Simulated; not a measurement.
**The 2H-LaCl2 monolayer under a gate**

Aim: charge, voltage and capacitance of the 2H-LaCl2 monolayer in a field-effect set-up.

Method: plane-wave DFT, PBE-D3(BJ), built-in PAW.

Report form: the programs' logs are mostly left out.

## (1) The structure

The cell holds 3 atoms: 2 Cl and 1 La. Cell: a = 3.954 Å, b = 3.954 Å, c = 38.814 Å, α = 90.0°, β = 90.0°, γ = 120.0°. Vacuum lies along c.

## (2) Relaxing the slab

The starting cell is a guess, so the in-plane lattice and the atoms are relaxed first, with the slab cut off from its images along the normal.

File input.yaml:

```yaml
crystal:
  lattice:
    - [3.953532, 0.0, 0.0]
    - [-1.976766, 3.4238591467, 0.0]
    - [0.0, 0.0, 38.8135169967]
  atoms:
    - { symbol: Cl, position: [0.3333333333, 0.6666666667, 0.4495856431] }
    - { symbol: La, position: [0.0, 0.0, 0.5], spin: 1.0 }
    - { symbol: Cl, position: [0.3333333333, 0.6666666667, 0.5504143569] }
  periodic: [true, true, false]
magnetization:
  spin_polarized: true
kpoints:
  mp_grid: { grid: [12, 12, 1] }
hamiltonian:
  xc: pbe
  dispersion: d3bj
scf:
  occupations: { method: fermi_dirac, width: 0.05 }
  convergence: { dr2_threshold: 1.0e-09 }
relax:
  f_tol: 0.004
  max_steps: 90
  cell: {}
output:
  write_potential: true
  write_density: true
  volumetric_format: npy
```

On the command line:

```
dft run input.yaml --threads 4 --pin off --max-ram 12288MiB --backend cpu --events-out ev --progress --plain --runs-dir out
```

The job ended after 63 s (4 threads of Arm Neoverse V1, shared host; peak memory 0.94 GiB; 4.1 min of CPU time).

Relaxation path:

```
step  energy less that of the first step (eV)  largest force component (eV/Å)  volume (Å³)
   1                                   0.0000                          0.8899       525.39
   2                                  -0.1561                          0.1404       528.45
   3                                  -0.1607                          0.0182       532.04
   4                                  -0.1611                          0.0080       534.12
   5                                  -0.1612                          0.0001       535.82
  6*                                  -0.1612                          0.0001       535.82
```

Relaxation steps marked * repeat the geometry before them on a plane-wave basis chosen anew for their cell, so energy and pressure can jump there.

The run keeps the 12 symmetry operations that it works with, so distortions that break them were not tested.

```
cell as run  before  after  change
      a (Å)   3.954  3.993  +1.0 %
      b (Å)   3.954  3.993  +1.0 %
```

The atoms that moved most (Å, along periodic axes as changes of fractional coordinates times the final cell, across vacuum about the mean position):

```
atom     dx     dy      dz  length
 Cl3  0.000  0.000  -0.186   0.186
 Cl1  0.000  0.000   0.186   0.186
```

The relaxed structure:

```xyz
3
Lattice="3.9926 0.0000 0.0000 -1.9963 3.4577 0.0000 0.0000 0.0000 38.8135" Properties=species:S:1:pos:R:3
Cl    0.0000    2.3051   17.6364
La    0.0000    0.0000   19.4068
Cl    0.0000    2.3051   21.1772
```

Numbers from this step:

| Quantity | Value |
| --- | --- |
| total moment | 0.9998 μB |
| site moments | 0.02160, 0.3342, 0.02160 μB |

Site moment by atom:

```
atom  site moment (μB)
 Cl1             0.022
 La2             0.334
 Cl3             0.022
```

The lattice constant a goes from 3.954 to 3.993 Å.

## (3) Gated layer, added electrons 0

The slab is cut off from its images along the normal. A charged sheet stands for each gate, the layer takes the opposite charge, and a barrier ahead of the sheet keeps electrons from leaking to it. The uncharged case sets the zero; a dense mesh is needed because few carriers fill a small part of the zone.

The cell differs from the one that the last finished run ended in (c 38.814 → 37.441 Å).

File input.yaml:

```yaml
crystal:
  lattice:
    - [3.9925740309, 0.0, 0.0]
    - [-1.9962870154, 3.4576705372, 0.0]
    - [0.0, 0.0, 37.440815618]
  atoms:
    - { symbol: Cl, position: [0.3333333333, 0.6666666667, 0.4527144967], spin: 0.02 }
    - { symbol: La, position: [0.0, 0.0, 0.5], spin: 0.33 }
    - { symbol: Cl, position: [0.3333333333, 0.6666666667, 0.5472855033], spin: 0.02 }
  periodic: [true, true, false]
  symmetry: { detect: true }
magnetization:
  spin_polarized: true
kpoints:
  mp_grid: { grid: [42, 42, 1] }
  band_path:
    path: [[0, 0, 0], [0.5, 0, 0], [0.33333333, 0.33333333, 0], [0, 0, 0]]
    npoints: 16
hamiltonian:
  xc: pbe
  dispersion: d3bj
scf:
  occupations: { method: fermi_dirac, width: 0.02585 }
  convergence: { dr2_threshold: 1.0e-10 }
output:
  forces: true
  eigenvalues: true
  dos: { projected: true, e_range: [-3, 3], de: 0.01 }
  write_potential: true
  write_density: true
  volumetric_format: npy
  elf: true
external_charges:
  - { charge: 0, barrier: 10, axis: 3, height: 22.991, sigma: 0.25 }
```

Run time: 2.5 min. Hardware: 4 threads; peak memory 2.7 GiB; 9.7 min of CPU time.

This step gave:

```yaml
total_moment: 1.0000 μB
site_moments: 0.02153, 0.3344, 0.02172 μB
gap_along_the_path: 0.7208 eV
gap_the_smaller_of_path_and_mesh: 0.7205 eV
potential_beyond_the_upper_barrier_and_gate_less_the_barrier_from_the_fermi_level: 3.843 eV
```

Running mean over a fixed 2.8 Å (it still follows the layers) of the planar mean; beyond a gate it holds the 10 eV model barrier. Electron's electrostatic potential energy less the Fermi level against z:

z (Å), electron's electrostatic potential energy less the Fermi level (eV) and a bar from the least value:
```
        4        3.9 ################
        5        3.9 ################
        6        3.9 ################
        7        3.9 ################
        8        3.9 ################
        9        3.9 ################
       10        3.9 ################
       11        3.9 ################
       12        3.9 ################
       13        3.9 ################
       14        3.9 ################
       15        3.4 ###############
       16        0.2 ###########
       17       -3.5 ######
       18       -7.7 
       19       -7.7 
       20       -5.8 ###
       21       -1.1 #########
       22        3.6 ################
       23        8.8 #######################
       24       12.4 ############################
       25       13.8 ##############################
       26       13.8 ##############################
       27       13.8 ##############################
       28       13.8 ##############################
       29       13.8 ##############################
       30       13.8 ##############################
       31       13.8 ##############################
       32       13.8 ##############################
       33       13.8 ##############################
       34       13.8 ##############################
```

The density of states has structure finer than the step of the table below, so its rows give means over 0.1 eV, whole bins alone (the curve runs from -3 to 0.83 eV). Peaks (eV: height): total -0.67: 8.46, 0.40: 8.44, 0.44: 8.50; up -0.67: 8.46; down 0.40: 8.44, 0.44: 8.50.

Table of density of states by energy, zero at the Fermi level of the run, which the smearing sets inside the gap; means over each step; values in states/eV a cell:

```
energy (eV)  total     up   down
       -0.8      0      0      0
       -0.7   2.13   2.13      0
       -0.6   4.65   4.65      0
       -0.5   2.01   2.01      0
       -0.4  0.666  0.666      0
       -0.3  0.101  0.101      0
       -0.2      0      0      0
       -0.1      0      0      0
        0.0      0      0      0
        0.1      0      0      0
        0.2      0      0      0
        0.3      0      0      0
        0.4   4.30      0   4.30
        0.5   3.36      0   3.36
        0.6   1.78      0   1.78
        0.7   1.27  0.648  0.625
```

Projected DOS per atom over height of the atomic layer and energy from the Fermi level. Layers: Cl La Cl from below.

Ten even steps from '0' (0.00 states/eV) to '9' (3.44 states/eV), each cell a mean:
```
060
050
080
000
000
000
000
040
090
000
000
000
000
000
000
000
000
000
000
000
000
000
```
Columns: height of the atomic layer (Å) from 16.9 to 20.5; rows upwards: energy from the Fermi level (eV) from -2.98 to 0.82.

Projected DOS per atom, spin up over height of the atomic layer and energy from the Fermi level. Layers: Cl La Cl from below.

Ten even steps from '_' (0.00 states/eV) to '@' (3.44 states/eV), each cell a mean:
```
__++__
______
______
______
______
______
______
__==__
__@@__
______
______
______
______
______
______
______
______
______
______
______
______
______
```
Columns: height of the atomic layer (Å) from 16.9 to 20.5; rows upwards: energy from the Fermi level (eV) from -2.98 to 0.82.

Projected DOS per atom, spin down over height of the atomic layer and energy from the Fermi level. Layers: Cl La Cl from below.

Ten even steps from '_' (0.00 states/eV) to '@' (3.03 states/eV), each cell a mean:
```
__..__
__**__
__@@__
______
______
______
______
______
______
______
______
______
______
______
______
______
______
______
______
______
______
______
```
Columns: height of the atomic layer (Å) from 16.9 to 20.5; rows upwards: energy from the Fermi level (eV) from -2.98 to 0.82.

Deep bands are left out, so band numbers here count from the lowest band kept and differ from the log's. The electronic bands at the labelled points (eV, zero at the Fermi level of the run, which the smearing sets inside the gap; # counts the bands kept):

```
  point  up #7  up #8  up #9  up #10  down #7  down #8  down #9  down #10
      Γ  -0.48   0.83   0.99    0.99     0.66     1.08     1.19      1.19
halfway  -0.64   0.88   0.88    0.99     0.46     1.06     1.11      1.13
      M  -0.62   0.89   0.89    0.90     0.40     1.05     1.09      1.09
halfway  -0.51   0.81   0.92    0.92     0.54     1.06     1.06      1.09
      K  -0.33   0.68   0.93    0.95     0.78     0.96     1.08      1.09
halfway  -0.66   0.86   0.89    0.96     0.45     1.07     1.10      1.10
      Γ  -0.48   0.83   0.99    0.99     0.66     1.08     1.19      1.19
```

Force by atom:

```
atom  x (eV/Å)  y (eV/Å)  z (eV/Å)    size
 Cl1    0.0000    0.0000   -0.0002  0.0002
 La2    0.0000    0.0000   -0.0068  0.0068
 Cl3    0.0000    0.0000   -0.0614  0.0614
```

Spin density in the ca plane at fractional y = 0.667, with atoms of Cl within 0.2 Å of it.

Ten even steps from '0' (-0.002 e/Å³) to '9' (0.074 e/Å³), each cell a mean:
```
00000000000000000000001488410000000000000000
00000000000000000000001599510000000000000000
00000000000000000000001477410000000000000000
00000000000000000000001244210000000000000000
00000000000000000000000111100000000000000000
00000000000000000000000000000000000000000000
00000000000000000011000000000001000000000000
00000000000000000000000000000000000000000000
00000000000000000000000122100000000000000000
00000000000000000000001344310000000000000000
```
Columns run along c (16.0 Å, from fractional 0.26 to 0.69 of the cell), rows up along a (4.0 Å). Atoms in or near the plane, at fractional coordinates: Cl at (0.45, 0.33), Cl at (0.55, 0.33).

Electrostatic potential energy in the ca plane at fractional y = 0.667, with atoms of Cl within 0.2 Å of it. With pseudopotentials it is smooth inside the atoms' cores, unlike the true potential.

Values in eV, 6 rows by 16 columns, each cell a mean:
```
  0   0   0   0   0   0  -1  -3 -11 -12  -4  -1   0   6  10  10
  0   0   0   0   0   0  -1  -3  -9 -11  -4  -1   0   6  10  10
  0   0   0   0   0   0  -5 -15  -6  -6 -13  -8   0   6  10  10
  0   0   0   0   0   0 -20 -44  -8  -5 -39 -29  -1   6  10  10
  0   0   0   0   0   0 -16 -39  -7  -5 -33 -24  -1   6  10  10
  0   0   0   0   0   0  -2  -8  -7  -7  -7  -4   0   6  10  10
```
Columns run along c (16.0 Å, from fractional 0.26 to 0.69 of the cell; values clipped at the 3rd and 97th percentile), rows up along a (4.0 Å). Atoms in or near the plane, at fractional coordinates: Cl at (0.45, 0.33), Cl at (0.55, 0.33).

Valence density in the ca plane at fractional y = 0.667, with atoms of Cl within 0.2 Å of it. It is the smooth field of the valence electrons, not physical close to the nuclei.

Values in e/Å³, 6 rows by 16 columns, each cell a mean:
```
0.0 0.0 0.0 0.0 0.0 0.0 0.0 0.1 0.2 0.3 0.1 0.0 0.0 0.0 0.0 0.0
0.0 0.0 0.0 0.0 0.0 0.0 0.0 0.1 0.2 0.2 0.1 0.1 0.0 0.0 0.0 0.0
0.0 0.0 0.0 0.0 0.0 0.0 0.3 0.7 0.2 0.2 0.7 0.4 0.0 0.0 0.0 0.0
0.0 0.0 0.0 0.0 0.0 0.0 0.9 1.3 0.4 0.2 1.2 1.1 0.1 0.0 0.0 0.0
0.0 0.0 0.0 0.0 0.0 0.0 0.8 1.4 0.4 0.2 1.2 1.0 0.1 0.0 0.0 0.0
0.0 0.0 0.0 0.0 0.0 0.0 0.2 0.4 0.2 0.2 0.4 0.2 0.0 0.0 0.0 0.0
```
Columns run along c (16.0 Å, from fractional 0.26 to 0.69 of the cell), rows up along a (4.0 Å). Atoms in or near the plane, at fractional coordinates: Cl at (0.45, 0.33), Cl at (0.55, 0.33).

The gap, the smaller of path and mesh, is 0.720 eV.

## (4) Gated layer, added electrons 1×10¹³ per cm²

input.yaml, the sections that differ from step 3:

```yaml
total_charge: -0.013805
kpoints:
  mp_grid: { grid: [42, 42, 1] }
output:
  forces: true
  eigenvalues: true
  write_potential: true
  write_density: true
  volumetric_format: npy
external_charges:
  - { charge: 0, barrier: 10, axis: 3, height: 22.991, sigma: 0.25 }
  - { charge: 0.013805, axis: 3, height: 24.491, sigma: 0.33 }
# crystal, magnetization, hamiltonian, scf: as in step 3
```

Wall time 2.3 min (4 threads); peak memory 2.7 GiB.

This step gave:

```yaml
energy_at_zero_smearing: -8415.9599 eV
total_moment: 0.9862 μB
site_moments: 0.02101, 0.3289, 0.02147 μB
potential_beyond_the_upper_barrier_and_gate_less_the_barrier_from_the_fermi_level: 2.886 eV
```

Force by atom:

```
atom  x (eV/Å)  y (eV/Å)  z (eV/Å)    size
 Cl1    0.0000    0.0000    0.0050  0.0050
 La2    0.0000    0.0000   -0.0546  0.0546
 Cl3    0.0000    0.0000   -0.0210  0.0210
```

Against the uncharged case this takes +0.96 V.

## (5) Gated layer, added electrons -1×10¹³ per cm²

input.yaml: that of step 4 with these lines changed.

```diff
@@ -13,3 +13,3 @@
   spin_polarized: true
-total_charge: -0.013805
+total_charge: 0.013805
 kpoints:
@@ -30,2 +30,2 @@
   - { charge: 0, barrier: 10, axis: 3, height: 22.991, sigma: 0.25 }
-  - { charge: 0.013805, axis: 3, height: 24.491, sigma: 0.33 }
+  - { charge: -0.013805, axis: 3, height: 24.491, sigma: 0.33 }
```

It took 2.5 min on 4 threads; peak memory 2.7 GiB; 9.7 min of CPU time.

Against the uncharged case this takes -0.98 V.

## (6) Gated layer, added electrons 3×10¹³ per cm²

input.yaml: that of step 5 with these lines changed.

```diff
@@ -13,3 +13,3 @@
   spin_polarized: true
-total_charge: 0.013805
+total_charge: -0.041415
 kpoints:
@@ -30,2 +30,2 @@
   - { charge: 0, barrier: 10, axis: 3, height: 22.991, sigma: 0.25 }
-  - { charge: -0.013805, axis: 3, height: 24.491, sigma: 0.33 }
+  - { charge: 0.041415, axis: 3, height: 24.491, sigma: 0.33 }
```

Elapsed: 2.4 min, on 4 threads; peak memory 2.7 GiB; 9.5 min of CPU time.

Against the uncharged case this takes +2.23 V.

## (7) Gated layer, added electrons -3×10¹³ per cm²

input.yaml: that of step 6 with these lines changed.

```diff
@@ -13,3 +13,3 @@
   spin_polarized: true
-total_charge: -0.041415
+total_charge: 0.041415
 kpoints:
@@ -30,2 +30,2 @@
   - { charge: 0, barrier: 10, axis: 3, height: 22.991, sigma: 0.25 }
-  - { charge: 0.041415, axis: 3, height: 24.491, sigma: 0.33 }
+  - { charge: -0.041415, axis: 3, height: 24.491, sigma: 0.33 }
```

It took 2.6 min on 4 threads; peak memory 2.7 GiB; 9.6 min of CPU time.

Against the uncharged case this takes -2.31 V.

## (8) Gated layer, added electrons 10×10¹³ per cm²

input.yaml, the sections that differ from step 7:

```yaml
total_charge: -0.13805
kpoints:
  mp_grid: { grid: [42, 42, 1] }
  band_path:
    path: [[0, 0, 0], [0.5, 0, 0], [0.33333333, 0.33333333, 0], [0, 0, 0]]
    npoints: 16
output:
  forces: true
  eigenvalues: true
  dos: { projected: true, e_range: [-3, 3], de: 0.01 }
  write_potential: true
  write_density: true
  volumetric_format: npy
  elf: true
external_charges:
  - { charge: 0, barrier: 10, axis: 3, height: 22.991, sigma: 0.25 }
  - { charge: 0.13805, axis: 3, height: 24.491, sigma: 0.33 }
# crystal, magnetization, hamiltonian, scf: as in step 7
```

It took 2.7 min on 4 threads; peak memory 2.7 GiB.

Running mean over a fixed 2.8 Å (it still follows the layers) of the planar mean; beyond a gate it holds the 10 eV model barrier. The electron's electrostatic potential energy less the Fermi level by z:

z (Å), electron's electrostatic potential energy less the Fermi level (eV) and a bar from the least value:
```
        4       3.73 #######################
        5       3.73 #######################
        6       3.73 #######################
        7       3.73 #######################
        8       3.73 #######################
        9       3.73 #######################
       10       3.73 #######################
       11       3.73 #######################
       12       3.73 #######################
       13       3.73 #######################
       14       3.71 #######################
       15       3.17 #####################
       16       0.03 ###############
       17      -3.68 ########
       18      -7.93 
       19      -8.02 
       20      -6.36 ###
       21      -2.31 ###########
       22       1.30 ##################
       23       4.96 #########################
       24       7.11 #############################
       25       7.61 ##############################
       26       7.33 #############################
       27       7.32 #############################
       28       7.32 #############################
       29       7.32 #############################
       30       7.32 #############################
       31       7.32 #############################
       32       7.32 #############################
       33       7.32 #############################
       34       7.32 #############################
```

Against the uncharged case this takes +6.52 V.

## (9) Gated layer, added electrons -10×10¹³ per cm²

input.yaml: that of step 8 with these lines changed.

```diff
@@ -13,3 +13,3 @@
   spin_polarized: true
-total_charge: -0.13805
+total_charge: 0.13805
 kpoints:
@@ -35,2 +35,2 @@
   - { charge: 0, barrier: 10, axis: 3, height: 22.991, sigma: 0.25 }
-  - { charge: 0.13805, axis: 3, height: 24.491, sigma: 0.33 }
+  - { charge: -0.13805, axis: 3, height: 24.491, sigma: 0.33 }
```

Run time: 2.8 min. Hardware: 4 threads; peak memory 2.7 GiB; 11 min of CPU time.

Against the uncharged case this takes -6.89 V.

## (10) The series together

This step: plane-wave DFT, PBE-D3(BJ), built-in PAW; charging by gates.

The potential behind each gate is read from every run and counted from the uncharged case.

Voltage on the gate against the layer's Fermi level, from the uncharged case. Table of gate voltage by added electrons:

```
added electrons (10¹³ per cm²)  gate voltage (V)
                        -10.00             -6.89
                         -3.00             -2.31
                         -1.00            -0.977
                          0.00                 0
                          1.00             0.956
                          3.00              2.23
                         10.00              6.52
```

Charge step over voltage step between neighbouring densities. Total capacitance against added electrons:

```
added electrons (10¹³ per cm²)  total capacitance (µF/cm²)
                         -6.50                        2.45
                         -2.00                        2.41
                         -0.50                        1.64
                          0.50                        1.68
                          2.00                        2.51
                          6.50                        2.62
```

Work function of the face away from the gate. The work function of the far face by added electrons:

```
added electrons (1e13 /cm²)  work function of the far face (eV)
                     -10.00                                4.32
                      -3.00                                4.31
                      -1.00                                4.28
                       0.00                                3.95
                       1.00                                3.63
                       3.00                                3.63
                      10.00                                3.73
```

Total moment against added electrons:

```
added electrons (1e13 /cm²)  total moment (μB)
                     -10.00              0.862
                      -3.00              0.959
                      -1.00              0.986
                       0.00                  1
                       1.00              0.986
                       3.00              0.959
                      10.00              0.862
```

By hand: 10¹³ electrons per cm² are 0.001 e/Å², which by Gauss's law end a field of 0.181 V/Å. At 10×10¹³ holes per cm² the field towards a gate is 1.810 V/Å, which over the 4 Å from the outer atoms would drop 7.24 V; the run needs 6.89 V.

(Continued in part 2 of 2.)

[Logs are printed without paths, hosts, clocks, repeated set-up lines and the standing remarks that a program may print on its own settings, such as how far it seeks lower states.]

[Hosts, paths, dates, database ids (printed as entryN), source tags and the programs' standing remarks are cut or masked in the printed files.]

[Maps of the electrostatic potential energy from the program leave out the sawtooth potential of an applied field or a dipole correction, so their vacuum need not be flat; planar profiles and work functions include it.]

[The density of states shown here was stored with 400 of the rows of the run's finer table, so its peaks can read low, often by over a quarter, or be missed, and its means over a window can be off by a tenth or more.]
